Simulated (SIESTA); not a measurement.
## Converging the k-point mesh: PbS (I4mm, 2 atoms in the cell)

```yaml
crystal:
  lattice:
    - [0.00000, 2.95515, 2.95515]
    - [2.95515, 0.00000, 2.95515]
    - [2.95515, 2.95515, 0.00000]
  atoms:
    - { symbol: Pb, position: [0.00846, 0.00846, 0.99154] }
    - { symbol: S, position: [0.50000, 0.50000, 0.50000] }
```

Method of the run: GGA PBEsol, numerical atomic orbitals TZP, PseudoDojo PBEsol standard norm-conserving potentials (rewritten from UPF to PSML) run with SIESTA.

Base settings: XC.functional = GGA; XC.authors = PBEsol; potentials = PseudoDojo PBEsol standard; PAO.BasisSize = TZP; PAO.EnergyShift = 0.01 Ry; MeshCutoff = 300 Ry; kgrid.MonkhorstPack = 7 7 7; OccupationFunction = FD; ElectronicTemperature = 20 meV; MaxSCFIterations = 150.

The second cell is the first with its lattice scaled by 0.98.

Only quantities that move along the ladder and can be compared are tabulated.

Core times come from one kind of shared machine, to one figure; runs under 30 s give none.

The starting cell has typed, rounded lattice constants, without a prior relaxation at this level. Its lattice was rescaled by up to half a per cent. One atom was moved a little off its site on purpose. Spin-orbit coupling is off. Values carry the incompleteness of an atom-centred basis.

| kgrid.MonkhorstPack | free energy less the last step's (meV/atom) | energy of the compressed cell less the first (meV/atom) | pressure (GPa) | largest difference of a force vector from the last step's (eV/Å) | gap on the mesh (eV) | core time / last (rough) |
|---|---|---|---|---|---|---|
| 2 2 2 | 743.47 | 84.79 | 8.35 | 0.853 | 0.140 | – |
| 3 3 3 | -53.46 | 2.93 | -1.46 | 0.020 | 2.246 | – |
| 4 4 4 | 6.50 | 14.45 | -0.34 | 0.067 | 0.384 | 0.1 |
| 5 5 5 | -6.91 | 13.07 | -0.53 | 0.007 | 1.336 | – |
| 6 6 6 | -1.23 | 14.48 | -0.39 | 0.015 | 0.386 | – |
| 7 7 7 | -1.20 | 14.49 | -0.40 | 0.002 | 0.983 | – |
| 8 8 8 | -0.37 | 15.00 | -0.36 | 0.005 | 0.385 | 0.2 |
| 9 9 9 | -0.35 | 14.91 | -0.36 | 0.000 | 0.800 | 0.2 |
| 10 10 10 | -0.07 | 15.16 | -0.34 | 0.002 | 0.385 | 0.2 |
| 11 11 11 | -0.12 | 15.08 | -0.35 | 0.000 | 0.690 | 0.2 |
| 13 13 13 | -0.04 | 15.15 | -0.35 | 0.000 | 0.618 | 0.3 |
| 14 14 14 | 0.00 | 15.22 | -0.34 | 0.000 | 0.385 | 0.4 |
| 15 15 15 | -0.01 | 15.19 | -0.34 | 0.000 | 0.569 | 0.6 |
| 17 17 17 | 0.00 | 15.20 | -0.34 | 0.000 | 0.534 | 0.6 |
| 19 19 19 | 0.00 | 15.21 | -0.34 | 0.000 | 0.507 | 0.8 |
| 21 21 21 | 0.00 | 15.21 | -0.34 | 0.000 | 0.487 | 1 |

Coarsest kgrid.MonkhorstPack that holds the energy of the compressed cell less the first within 2 meV/atom of the last step, with all finer ones: 6 6 6; the step before is off by 2.1 meV/atom.

Coarsest kgrid.MonkhorstPack that holds the pressure within 0.5 GPa of the last step, with all finer ones: 4 4 4, at about 0.1 of the last step's time; the step before is off by 1.1 GPa.

The energy difference between the two cells stays within 1 meV/atom of the last step's from 6 6 6 on, the total only from 8 8 8 on: much of the error is common to both cells and cancels.

The gap on the mesh jumps up and down from mesh to mesh; it is no smooth measure of convergence.
